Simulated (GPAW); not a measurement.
# Magnetic state of MnZn from several starts, part 2 of 2

Does MnZn prefer parallel or opposed moments, or none?

GPAW 26.7.0; revPBE; plane waves with GPAW's PAW setups, scalar-relativistic.

So far, largest spin moment in the augmentation sphere (μB): step 2 (order 1, typed as ferro +) 3.11; step 3 (order 2, typed as antiferro q=(0,1/2,1/2) +-) 3.29; step 4 (run 3 (antiferro q=(1/2,1/2,1/2) +-)) 3.41.

### 5. Start 4: antiferro q=(0,0,1/2) +-

Reversing part of the moments tests the sign of the couplings between them.

The cell is doubled to 4 atoms to hold this order. Its mesh is chosen so that both cells sample the same points.

order4.py

```python
import json
import numpy as np
from ase import Atoms
from ase.parallel import paropen, parprint
from gpaw import GPAW

atoms = Atoms(['Mn', 'Mn', 'Zn', 'Zn'],
    cell=[[3.07, 0.0, 0.0],
         [0.0, 3.07, 0.0],
         [0.0, 0.0, 6.14]],
    scaled_positions=[[0.0, 0.0, 0.0],
         [0.0, 0.0, 0.5],
         [0.5, 0.5, 0.25],
         [0.5, 0.5, 0.75]],
    pbc=True,
    magmoms=[3.5, -3.5, 0.0, 0.0])
atoms.calc = GPAW(mode={'name': 'pw', 'ecut': 550},
    xc='revPBE',
    kpts={'size': (10, 10, 5), 'gamma': True},
    occupations={'name': 'fermi-dirac', 'width': 0.05},
    convergence={'density': 1e-05, 'energy': 1e-05},
    maxiter=200,
    symmetry={'tolerance': 1e-4},
    txt='order4.txt')
e = atoms.get_potential_energy(force_consistent=True)
res = {'free_energy': e, 'energy_sigma0': atoms.get_potential_energy(), 'fermi_energy': atoms.calc.get_fermi_level()}
res['moments'] = atoms.get_magnetic_moments().tolist()
res['total'] = atoms.get_magnetic_moment()
parprint('site moments (muB):', np.round(res['moments'], 3))
parprint(f"total moment: {res['total']:.3f} muB")
parprint(f'free energy: {e:.6f} eV')
atoms.calc.write('order4.gpw')
with paropen('results.json', 'w') as f:
    json.dump(res, f)
```

On the command line:

```bash
OMP_NUM_THREADS=1 mpirun -n 2 gpaw python order4.py > order4.log
```

What it wrote:

```text
site moments (muB): [ 3.312 -3.312 -0.    -0.   ]
total moment: 0.000 muB
free energy: -20.030064 eV

--- order4.txt ---
Input parameters:
  mode=PW(ecut=550),
  convergence={'density': 1e-05, 'energy': 1e-05},
  kpts=MonkhorstPack(size=(10, 10, 5), gamma=True),
  maxiter=200,
  occupations=Occupations(name='fermi-dirac', width=0.05),
  symmetry=Symmetry(tolerance=0.0001),
  xc=XC(name='revPBE')

[...]
|         22 |         5.240 |     1.000 |         5.240 |     1.000 |
[...]
|         32 |        13.566 |     0.000 |        13.566 |     0.000 |
|         33 |        13.566 |     0.000 |        13.566 |     0.000 |
|         34 |        18.875 |     0.000 |        18.875 |     0.000 |
|        ... |               |           |               |           |
|         36 |        20.456 |     0.000 |        20.717 |     0.000 |

No gap
No difference between direct/indirect transitions

[key lines of the parts left out:]
Free energy:     -20.030064
Converged in 14 steps
dipole moment: (-13.658392, -13.658392, -13.658393)  # |e|*Ang
Fermi level: 7.359
```

Wall time 98 s (2 MPI ranks of Arm Neoverse V2, shared host); peak memory 0.52 GiB.

Numbers from this step:

```yaml
magnetization: 0 μB
final_state: antiferromagnetic
largest_moment: 3.312 μB
```

It lies 57.4 meV a seeded atom over the first start, and its largest moment is 3.31 μB against 3.11 μB.

### 6. Order 5, typed as no spin polarisation

A run without seeds gives the energy of the state without moments.

nospin.py

```python
import json
import numpy as np
from ase import Atoms
from ase.parallel import paropen, parprint
from gpaw import GPAW

atoms = Atoms(['Mn', 'Zn'],
    cell=[[3.07, 0.0, 0.0],
         [0.0, 3.07, 0.0],
         [0.0, 0.0, 3.07]],
    scaled_positions=[[0.0, 0.0, 0.0],
         [0.5, 0.5, 0.5]],
    pbc=True)
atoms.calc = GPAW(mode={'name': 'pw', 'ecut': 550},
    xc='revPBE',
    kpts={'size': (10, 10, 10), 'gamma': True},
    occupations={'name': 'fermi-dirac', 'width': 0.05},
    convergence={'density': 1e-05, 'energy': 1e-05},
    maxiter=200,
    symmetry={'tolerance': 1e-4},
    txt='nospin.txt')
e = atoms.get_potential_energy(force_consistent=True)
res = {'free_energy': e, 'energy_sigma0': atoms.get_potential_energy(), 'fermi_energy': atoms.calc.get_fermi_level()}
parprint(f'free energy: {e:.6f} eV')
atoms.calc.write('nospin.gpw')
with paropen('results.json', 'w') as f:
    json.dump(res, f)
```

On the command line:

```bash
OMP_NUM_THREADS=1 mpirun -n 2 gpaw python nospin.py > nospin.log
```

What it wrote:

```text
free energy: -9.059502 eV

--- nospin.txt ---
Input parameters:
  mode=PW(ecut=550),
  convergence={'density': 1e-05, 'energy': 1e-05},
  kpts=MonkhorstPack(size=(10, 10, 10), gamma=True),
  maxiter=200,
  occupations=Occupations(name='fermi-dirac', width=0.05),
  symmetry=Symmetry(tolerance=0.0001),
  xc=XC(name='revPBE')

Diagonalizing LCAO Hamiltonian
Converting LCAO to pw mode
   .-------.
  /|       |
 * |       |
[...]
|          0 |       -72.119 |     2.000 |
|        ... |               |           |
|          4 |        -1.808 |     2.000 |
|          5 |        -0.211 |     2.000 |
|          6 |        -0.211 |     2.000 |
|          7 |         0.317 |     2.000 |
[...]
|         17 |        13.527 |     0.000 |
|         18 |        18.834 |     0.000 |
|         19 |        18.834 |     0.000 |
|         20 |        19.999 |     0.000 |

No gap
No difference between direct/indirect transitions

[key lines of the parts left out:]
Free energy:      -9.059502
Converged in 11 steps
dipole moment: (-6.870271, -6.870271, -6.870271)  # |e|*Ang
Fermi level: 6.815
```

Wall time 12 s (2 MPI ranks); peak memory 0.35 GiB; 25 s of CPU time.

Read from the output:

```
final state : non-magnetic (no spin polarisation)
```

It lies 1013 meV a seeded atom over the first start.

### 7. The states side by side

These are free energies at a smearing of 0.05 eV, so its entropy term is in the differences. They are divided by the number of seeded atoms, so that cells of unlike size compare. Wavevectors q in the names are fractions of the reciprocal vectors of the first run's cell.

Orders:

```tsv
start	final state	typed order kept	energy over the lowest (meV a seeded atom)	largest site moment (μB)	net moment (μB a primitive cell)	mesh matched	CPU time (s)
ferro +	ferromagnetic	yes	57.69	3.113	3.113	yes	52.57
antiferro q=(0,1/2,1/2) +-	antiferromagnetic	yes	223.6	3.294	0	yes	462.8
antiferro q=(1/2,1/2,1/2) +-	antiferromagnetic	yes	0	3.412	0	yes	466.8
antiferro q=(0,0,1/2) +-	antiferromagnetic	yes	115.1	3.312	0	yes	195.7
no spin polarisation	non-magnetic	-	1071	0	0	yes	24.75
```

### 8. Results

- lowest state found: antiferromagnetic (typed antiferro q=(1/2,1/2,1/2) +-)
- largest site moment: 3.41 μB
- next state: ferromagnetic, 57.7 meV a seeded atom higher
- energy gained by spin polarisation: 1071 meV a seeded atom

In words: The lowest state found is antiferromagnetic, reached from the start antiferro q=(1/2,1/2,1/2) +-, with moments up to 3.41 μB. The next state costs 58 meV a seeded atom. Forming the largest moments gains far more than ordering them, so they should outlast the ordering temperature. Only 5 starts are shown; other collinear patterns, canted and longer-period orders are not.

[Logs and program files are shortened in this print: banners, set-up blocks, solver, clock and traceback lines can be left out without a mark of their own.]

[Logs are printed without paths, hosts, clocks, repeated set-up lines and the standing remarks that a program may print on its own settings, such as how far it seeks lower states.]

[Hosts, paths, dates, database ids (printed as entryN), source tags and the programs' standing remarks are cut or masked in the printed files.]

[Where a cell is said to come from a database of computed structures, the database is the Materials Project.]
